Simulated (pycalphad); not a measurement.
Source of the numbers: pycalphad with the COST 507 light-alloy database (1999); pressure 1 atm. The database dates from 1999; later assessments differ in places, in temperatures and in the compounds included. The system is extrapolated from its subsystems; higher-order compounds may be missing. Amounts are mole fractions of atoms. Diffusion is slow at the low end, where real alloys seldom reach equilibrium.

Problem. Give the equilibrium state of Al-0.86Cu-11.67Li-7.65Mg (at.%) at 87 °C.

Solution. 
```
T = 360.00 K, P = 101325 Pa, N = 1 mol of atoms
G = -15766 J/mol, H = -4102 J/mol, S = 32.40 J/(mol K)  (SER reference)
chemical potentials (J/mol): Al -10385, Cu -84350, Li -46269, Mg -17663
phase             fraction      x(Al)      x(Cu)      x(Li)      x(Mg)
FCC_A1              0.5841     0.9836   3.97e-09     0.0057     0.0107
ALLI                0.2381     0.5238       none     0.4762   3.27e-05
TAU                 0.1779     0.5568     0.0484       none     0.3948
```

Problem. Give the equilibrium state of Al-0.86Cu-11.67Li-7.65Mg (at.%) at 307 °C.

Solution. 
```
T = 580.00 K, P = 101325 Pa, N = 1 mol of atoms
G = -24573 J/mol, H = 2758 J/mol, S = 47.12 J/(mol K)  (SER reference)
chemical potentials (J/mol): Al -19569, Cu -79350, Li -51590, Mg -29416
phase             fraction      x(Al)      x(Cu)      x(Li)      x(Mg)
FCC_A1              0.7113     0.9060   0.000187     0.0441     0.0497
ALLI                0.1764     0.5307       none     0.4687   0.000653
TAU                 0.1041     0.5330     0.0727       none     0.3943
ALCULI_T2           0.0082     0.5700     0.1100     0.3200       none
```

Database names, with the compositions (at.%) that they take in these runs: ALCULI_T2: Al 57 Li 32 Cu 11; ALLI: Al 52 Li 47; TAU: Al 53-56 Mg 39 Cu 5-7. FCC_A1 is fcc. An entry "none" or "no" means that the model of the phase leaves that element out.
